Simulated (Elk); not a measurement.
**Optical conductivity and Kerr rotation of ZnFe3B**

Aim: the polar Kerr rotation of ZnFe3B from the optical conductivity tensor.

Program: Elk 11.2.3 (patched build). Level of theory: PBE; all-electron APW+lo, Dirac cores, scalar-relativistic bands with second-variational spin-orbit coupling. Results are calculated unless marked as measured.

### Step 1. Set-up

The structure is cubic, space group Pm-3m (No. 221). The conventional cell has a = 3.838 Å, b = 3.838 Å, c = 3.838 Å, α = 90.00°, β = 90.00°, γ = 90.00°. Nearest to Zn lie 12 Fe at 2.71 Å. Nearest to Fe lie 2 B at 1.92 Å and 4 Zn at 2.71 Å and 8 Fe at 2.71 Å. Nearest to B lie 6 Fe at 1.92 Å. invented: CdCo3N (Pm-3m) with Zn for Cd, Fe for Co, B for N. Farther neighbours are not listed.

The cell is a made-up one and need not be a known phase.

### Step 2. Ground state with spin–orbit coupling

In a ferromagnet the Kerr effect comes from exchange splitting and spin–orbit coupling together. The parallel order is imposed here; no other order was tried.

In this input [001] lies along z, the axis of the moments and of the light.

The last three numbers of an atom's line are a seed field in its sphere. It points against the wanted moment and shrinks by the factor reducebf each loop.

elk.in reads:

```
tasks
  0
  15

xctype
  20

rgkmax
  7.0

nempty
  14

swidth
  0.003

reducebf
  0.5

epsengy
  1e-05

maxscl
  100

lmaxi
  3

spinpol
  .true.

spinorb
  .true.

cmagz
  .true.

sppath
  './'

avec
  7.25350019032 0.00000000000 0.00000000000
  0.00000000000 7.25350019032 0.00000000000
  0.00000000000 0.00000000000 7.25350019032

atoms
  3
  'Zn.in'
  1
  0.0000000000 0.0000000000 0.0000000000   0.000000 0.000000 0.000000
  'Fe.in'
  3
  0.0000000000 0.5000000000 0.5000000000   0.000000 0.000000 -0.140000
  0.5000000000 0.0000000000 0.5000000000   0.000000 0.000000 -0.140000
  0.5000000000 0.5000000000 0.0000000000   0.000000 0.000000 -0.140000
  'B.in'
  1
  0.5000000000 0.5000000000 0.5000000000   0.000000 0.000000 0.000000

ngridk
  6 6 6
```

The run is started by

```bash
OMP_NUM_THREADS=4 elk
```

Numbers of over 12 decimals in the logs are rounded to 6 here.

Log:

```text
Warning(gndstate): core states of species 3 leak from the muffin-tin :   0.4496997050E-03
Warning(chksvso): spin-orbit splittings by the second variation are low [figures from our tests cut]: local-orbitals by j (lorbdm 7 and 8, zora) mend levels alone

--- INFO.OUT ---
┌─────────────────────────┐
│ Elk code version 11.2.3 │
└─────────────────────────┘

All units are atomic (Hartree, Bohr, etc.)

┌─────────────────────────────────────────────────┐
│ Ground-state run starting from atomic densities │
└─────────────────────────────────────────────────┘

Lattice vectors :
   7.253500190       0.000000000       0.000000000
   0.000000000       7.253500190       0.000000000
   0.000000000       0.000000000       7.253500190

Species : 1 (Zn)
 parameters loaded from : Zn.in
 name : zinc
 nuclear charge    :   -30.00000000
 electronic charge :    30.00000000
 atomic mass :    119233.3130
 muffin-tin radius :    2.400000000
 number of radial points in muffin-tin :    993
 inner part over the whole radius :   0.9843840322E-02
 number on inner part of muffin-tin    :    701
 approximate nuclear radius :   0.7484757725E-04
 number of mesh points to nuclear radius :    337
 atomic positions (lattice), magnetic fields (Cartesian) :
  1 :   0.00000000  0.00000000  0.00000000    0.00000000  0.00000000  0.00000000

Species : 2 (Fe)
 parameters loaded from : Fe.in
 name : iron
 nuclear charge    :   -26.00000000
 electronic charge :    26.00000000
 atomic mass :    101799.2075
 muffin-tin radius :    2.043857197
 number of radial points in muffin-tin :    993
 inner part over the whole radius :   0.9902878803E-02
 number on inner part of muffin-tin    :    697
 approximate nuclear radius :   0.7160107270E-04
 number of mesh points to nuclear radius :    335
 atomic positions (lattice), magnetic fields (Cartesian) :
  1 :   0.00000000  0.50000000  0.50000000    0.00000000  0.00000000 -0.14000000
  2 :   0.50000000  0.00000000  0.50000000    0.00000000  0.00000000 -0.14000000
  3 :   0.50000000  0.50000000  0.00000000    0.00000000  0.00000000 -0.14000000

Species : 3 (B)
 parameters loaded from : B.in
 name : boron
 nuclear charge    :   -5.000000000
 electronic charge :    5.000000000
 atomic mass :    19707.24742
 muffin-tin radius :    1.532892898
 number of radial points in muffin-tin :    593
 inner part over the whole radius :   0.9982368381E-02
 number on inner part of muffin-tin    :    403
 approximate nuclear radius :   0.4534157419E-04
 number of mesh points to nuclear radius :    163
 atomic positions (lattice), magnetic fields (Cartesian) :
  1 :   0.50000000  0.50000000  0.50000000    0.00000000  0.00000000  0.00000000

Total number of atoms per unit cell :    5
Total muffin-tin volume :    180.2841302
 ratio of muffin-tin to unit cell volume :   0.4724051448

Spin treatment :
 spin-polarised
 spin-orbit coupling
 global magnetic field (Cartesian) :    0.000000000       0.000000000       0.000000000
 collinear magnetisation in z-direction

Number of Bravais lattice symmetries :   48
Number of crystal symmetries         :    8
Crystal has inversion symmetry
Real symmetric eigensolver will be used

k-point grid :      6     6     6
k-point offset :    0.000000000       0.000000000       0.000000000
k-point set is reduced with full crystal symmetry group
Total number of k-points :       44

Muffin-tin radius times maximum |G+k| :    7.000000000
 using average radius
Maximum |G+k| for APW functions       :    3.477581945
Maximum (1/2)|G+k|²                   :    6.046788094
Maximum |G| for potential and density :    12.00000000
Constant for pseudocharge density :    7
 order of it for each species :   14  14  14
 order of it for pair densities of each species (exact exchange by exxq0 0: 14) :   14  10   4
Radial integration step length :    1

G-vector grid sizes :     28    28    28
Number of G-vectors :    11067

Maximum angular momentum used for
 APW functions            :    8
 outer part of muffin-tin :    6
 inner part of muffin-tin :    3

Number of empty states         :     70
Total number of valence states :    210
Total number of core states    :     44

Third-order local-orbitals added for an l without core states : T
Total number of local-orbitals :     98

Exchange-correlation functional :     20     0     0
 Perdew-Burke-Ernzerhof, Phys. Rev. Lett. 77, 3865 (1996)
 gradient requirement :    1
 generalised gradient approximation (GGA)

Smearing type :    3
 Fermi-Dirac
Smearing width :   0.3000000000E-02
Effective electronic temperature (K) :    947.3250744

Mixing type :    3
 Broyden mixing, J. Phys. A: Math. Gen. 17, L317 (1984)

Kohn-Sham potential initialised from atomic data

┌──────────────────────────────┐
│ Self-consistent loop started │
└──────────────────────────────┘

┌─────────────────┐
│ Loop number : 1 │
└─────────────────┘

Energies :
 Fermi                       :     0.217634
 sum of occupied eigenvalues :     -3254.1320087032
 electron kinetic            :      5712.9052550258
 core electron kinetic       :      5086.7667343625
 Coulomb                     :     -11110.250404563
 Coulomb potential           :     -8661.6091189785
 nuclear-nuclear             :     -950.08308526758
 electron-nuclear            :     -11689.276598979
 Hartree                     :      1529.1092796829
 Madelung                    :     -6779.4458450742
 xc potential                :     -305.05241475791
 xc effective B-field        :    -0.357515
 external B-field            :      0.000000
 exchange                    :     -237.62347099508
 correlation                 :     -5.250740
 electron entropic           :    -0.50765189526902E-02
 total energy                :     -5640.2244368583
 (external B-field energy excluded from total)

Density of states at Fermi energy :    175.8471115
 (states/Hartree/unit cell)

Estimated indirect band gap :   0.1513895000E-03
 from k-point 15 to k-point 22
Estimated direct band gap   :   0.3943302018E-03
 at k-point 7

Charges :
 core                        :    44.00000000
 valence                     :    69.00000000
 interstitial                :    7.896067397
 muffin-tins (core leakage)
  species : 1 (Zn)
   atom 1                    :    28.33567862     (  0.8791608876E-04)
  species : 2 (Fe)
   atom 1                    :    24.16504003     ( -0.2165665425E-06)
   atom 2                    :    24.16504003     ( -0.2165665425E-06)
   atom 3                    :    24.16665312     ( -0.2165665425E-06)
  species : 3 (B)
   atom 1                    :    4.271520801     (  0.4395100804E-03)
 total in muffin-tins        :    105.1039326
 total calculated charge     :    112.9991453
 total charge                :    113.0000000
 error                       :   0.8547326455E-03

Moments :
 interstitial                :   0.6582467423E-01
 muffin-tins
  species : 1 (Zn)
   atom 1                    :   0.4500060077E-01
  species : 2 (Fe)
   atom 1                    :    2.370362712
   atom 2                    :    2.370362712
   atom 3                    :    2.369374732
  species : 3 (B)
   atom 1                    :  -0.5399302270E-01
 total in muffin-tins        :    7.101107734
 total moment                :    7.166932408

[... earlier loops left out ...]

┌──────────────────┐
│ Loop number : 30 │
└──────────────────┘

Energies :
 Fermi                       :     0.317445
 sum of occupied eigenvalues :     -3246.5293691127
 electron kinetic            :      5724.0206027879
 core electron kinetic       :      5086.5861875339
 Coulomb                     :     -11119.759215238
 Coulomb potential           :     -8654.2331590413
 nuclear-nuclear             :     -950.08308526758
 electron-nuclear            :     -11715.691348494
 Hartree                     :      1546.0152185238
 Madelung                    :     -6792.6426357169
 xc potential                :     -316.09808759858
 xc effective B-field        :    -0.218725
 external B-field            :      0.000000
 exchange                    :     -238.33549047229
 correlation                 :     -5.271640
 electron entropic           :    -0.33193561395384E-02
 total energy                :     -5639.3490623535
 (external B-field energy excluded from total)

Density of states at Fermi energy :    107.3703414
 (states/Hartree/unit cell)

Estimated indirect band gap :   0.2350723459E-02
 from k-point 18 to k-point 24
Estimated direct band gap   :   0.8824076186E-02
 at k-point 20

Charges :
 core                        :    44.00000000
 valence                     :    69.00000000
 interstitial                :    7.686633080
 muffin-tins (core leakage)
  species : 1 (Zn)
   atom 1                    :    28.97764670     (  0.8084106913E-04)
  species : 2 (Fe)
   atom 1                    :    24.25335661     ( -0.2165690667E-06)
   atom 2                    :    24.25335661     ( -0.2165690667E-06)
   atom 3                    :    24.25349983     ( -0.2165681412E-06)
  species : 3 (B)
   atom 1                    :    3.575507161     (  0.4496997050E-03)
 total in muffin-tins        :    105.3133669
 total calculated charge     :    112.9991472
 total charge                :    113.0000000
 error                       :   0.8528214837E-03

Moments :
 interstitial                :  -0.8738195733E-01
 muffin-tins
  species : 1 (Zn)
   atom 1                    :  -0.8093291262E-01
  species : 2 (Fe)
   atom 1                    :    1.818908384
   atom 2                    :    1.818908384
   atom 3                    :    1.817074915
  species : 3 (B)
   atom 1                    :  -0.1147692818
 total in muffin-tins        :    5.259189489
 total moment                :    5.171807532

┌──────────────────────────────┐
│ Self-consistent loop stopped │
└──────────────────────────────┘

Warning : core states of species 3 leak from the muffin-tin :   0.4496997050E-03

Wrote STATE.OUT
```

The job ended after 12 min (4 threads of Arm Neoverse V2, shared host; peak memory 0.49 GiB; 46 min of CPU time).

Spin moment in the muffin-tin sphere by atom:

| atom | spin moment in the muffin-tin sphere (μB) |
| --- | --- |
| Zn1 | -0.08 |
| Fe2 | 1.82 |
| Fe3 | 1.82 |
| Fe4 | 1.82 |
| B5 | -0.11 |

Read from the output:

* density of states at the Fermi level: 3.946 states/eV/cell
* moment between the spheres: -0.08738 μB
* magnetization: 5.172 μB
* final state: ferromagnetic

After 30 cycles the largest moment stands at 1.82 μB.

Orbital moment <L> in the sphere by atom:

| atom | x (μB) | y (μB) | z (μB) | size |
| --- | --- | --- | --- | --- |
| Zn1 | 0.0000 | 0.0000 | -0.0006 | 0.0006 |
| Fe2 | 0.0000 | 0.0000 | 0.0633 | 0.0633 |
| Fe3 | 0.0000 | 0.0000 | 0.0633 | 0.0633 |
| Fe4 | 0.0000 | 0.0000 | 0.0678 | 0.0678 |
| B5 | 0.0000 | 0.0000 | 0.0001 | 0.0001 |

### Step 3. States and momentum matrix elements on a finer mesh

Optical spectra need more k points than the density, so the states are solved once on a finer mesh in the saved potential.

elk.in: that of step 2 with these lines changed.

```diff
@@ -1,4 +1,4 @@
 tasks
-  0
-  15
+  1
+  120
 
@@ -23,3 +23,3 @@
 maxscl
-  100
+  1
 
@@ -52,5 +52,5 @@
   3
-  0.0000000000 0.5000000000 0.5000000000   0.000000 0.000000 -0.140000
-  0.5000000000 0.0000000000 0.5000000000   0.000000 0.000000 -0.140000
-  0.5000000000 0.5000000000 0.0000000000   0.000000 0.000000 -0.140000
+  0.0000000000 0.5000000000 0.5000000000   0.000000 0.000000 -0.000140
+  0.5000000000 0.0000000000 0.5000000000   0.000000 0.000000 -0.000140
+  0.5000000000 0.5000000000 0.0000000000   0.000000 0.000000 -0.000140
   'B.in'
@@ -60,2 +60,2 @@
 ngridk
-  6 6 6
+  10 10 10
```

The run is started by

```bash
OMP_NUM_THREADS=4 elk
```

Log:

```text
Warning(gndstate): core states of species 3 leak from the muffin-tin :   0.4496997163E-03
Warning(chksvso): spin-orbit splittings by the second variation are low [figures from our tests cut]: local-orbitals by j (lorbdm 7 and 8, zora) mend levels alone

--- INFO.OUT ---
┌─────────────────────────┐
│ Elk code version 11.2.3 │
└─────────────────────────┘

All units are atomic (Hartree, Bohr, etc.)

┌──────────────────────────────────────────┐
│ Ground-state run resuming from STATE.OUT │
└──────────────────────────────────────────┘

Lattice vectors :
   7.253500190       0.000000000       0.000000000
   0.000000000       7.253500190       0.000000000
   0.000000000       0.000000000       7.253500190

Species : 1 (Zn)
 muffin-tin radius :    2.400000000
 atomic positions (lattice), magnetic fields (Cartesian) :
  1 :   0.00000000  0.00000000  0.00000000    0.00000000  0.00000000  0.00000000

Species : 2 (Fe)
 muffin-tin radius :    2.043857197
 atomic positions (lattice), magnetic fields (Cartesian) :
  1 :   0.00000000  0.50000000  0.50000000    0.00000000  0.00000000  0.00000000
  2 :   0.50000000  0.00000000  0.50000000    0.00000000  0.00000000  0.00000000
  3 :   0.50000000  0.50000000  0.00000000    0.00000000  0.00000000  0.00000000

Species : 3 (B)
 muffin-tin radius :    1.532892898
 atomic positions (lattice), magnetic fields (Cartesian) :
  1 :   0.50000000  0.50000000  0.50000000    0.00000000  0.00000000  0.00000000

Total number of atoms per unit cell :    5
Total muffin-tin volume :    180.2841302
 ratio of muffin-tin to unit cell volume :   0.4724051448

Spin treatment :
 spin-polarised
 spin-orbit coupling
 global magnetic field (Cartesian) :    0.000000000       0.000000000       0.000000000
[...]
Hartree                     :      1546.0270196769
 Madelung                    :     -6792.6563751812
 xc potential                :     -316.12105490258
 xc effective B-field        :    -0.218139
 external B-field            :      0.000000
 exchange                    :     -238.33604877178
 correlation                 :     -5.271655
 electron entropic           :    -0.33668516202959E-02
 total energy                :     -5639.3510047696
 (external B-field energy excluded from total)

Density of states at Fermi energy :    111.1296564
 (states/Hartree/unit cell)

Estimated indirect band gap :   0.1462656942E-03
 from k-point 15 to k-point 98
Estimated direct band gap   :   0.1326570251E-02
 at k-point 123

Charges :
 core                        :    44.00000000
 valence                     :    69.00000000
 interstitial                :    7.685272591
 muffin-tins (core leakage)
  species : 1 (Zn)
   atom 1                    :    28.97679964     (  0.8084106425E-04)
  species : 2 (Fe)
   atom 1                    :    24.25385562     ( -0.2165685924E-06)
   atom 2                    :    24.25385562     ( -0.2165685924E-06)
   atom 3                    :    24.25407794     ( -0.2165680932E-06)
  species : 3 (B)
   atom 1                    :    3.576138596     (  0.4496997163E-03)
 total in muffin-tins        :    105.3147274
 total calculated charge     :    112.9991562
 total charge                :    113.0000000
 error                       :   0.8437689762E-03

Moments :
 interstitial                :  -0.8981352801E-01
 muffin-tins
  species : 1 (Zn)
   atom 1                    :  -0.8211791671E-01
  species : 2 (Fe)
   atom 1                    :    1.816104861
   atom 2                    :    1.816104861
   atom 3                    :    1.814184357
  species : 3 (B)
   atom 1                    :  -0.1147392280
 total in muffin-tins        :    5.249536934
 total moment                :    5.159723406

┌──────────────────────────────┐
│ Self-consistent loop stopped │
└──────────────────────────────┘

Warning : core states of species 3 leak from the muffin-tin :   0.4496997163E-03
```

Elapsed: 3.3 min, on 4 threads; peak memory 0.99 GiB.

Read from the output:

| Quantity | Value |
| --- | --- |
| magnetization | 5.160 μB |
| largest moment | 1.816 μB |

(Continued in part 2 of 2.)

[Logs and program files are shortened in this print: banners, set-up blocks, solver, clock and traceback lines can be left out without a mark of their own.]

[Logs are printed without paths, hosts, clocks, repeated set-up lines and the standing remarks that a program may print on its own settings, such as how far it seeks lower states.]

[Hosts, paths, dates, database ids (printed as entryN), source tags and the programs' standing remarks are cut or masked in the printed files.]

[Where a cell is said to come from a database of computed structures, the database is the Materials Project.]
